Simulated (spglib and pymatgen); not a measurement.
Cs$_{2}$S$_{3}$ in Cmc2₁

```cif
data_Cs8S12
_chemical_formula_sum 'Cs8 S12'
_space_group_name_H-M_alt 'Cmc21'
_space_group_IT_number 36
_space_group_name_Hall 'C 2c -2'
_cell_length_a 7.75213
_cell_length_b 11.05196
_cell_length_c 8.21402
_cell_angle_alpha 90.000
_cell_angle_beta 90.000
_cell_angle_gamma 90.000
loop_
_atom_site_label
_atom_site_type_symbol
_atom_site_symmetry_multiplicity
_atom_site_Wyckoff_symbol
_atom_site_fract_x
_atom_site_fract_y
_atom_site_fract_z
_atom_site_occupancy
Cs1 Cs 4 a 0.00000 0.10283 0.46981 1
Cs2 Cs 4 a 0.00000 0.57003 0.19032 1
S1 S 8 b 0.28285 0.33490 0.35359 1
S2 S 4 a 0.00000 0.20587 0.99219 1
```

### Question
How many optical modes are there at Γ, of which symmetry, and which show in IR and Raman spectra?

### Answer
Point group mm2, 10 atoms in the primitive cell, 30 modes. Γ = 9A1 + 6A2 + 6B1 + 9B2. Acoustic: A1 + B1 + B2. IR active: 8A1 + 5B1 + 8B2. Raman active: 8A1 + 6A2 + 5B1 + 8B2. Silent: none. (Labels as in phonopy's character tables, standard setting.)

Coordinates from mp-1079600 of the Materials Project (computed, not measured). Analysis: spglib and pymatgen, 0.01 Å.
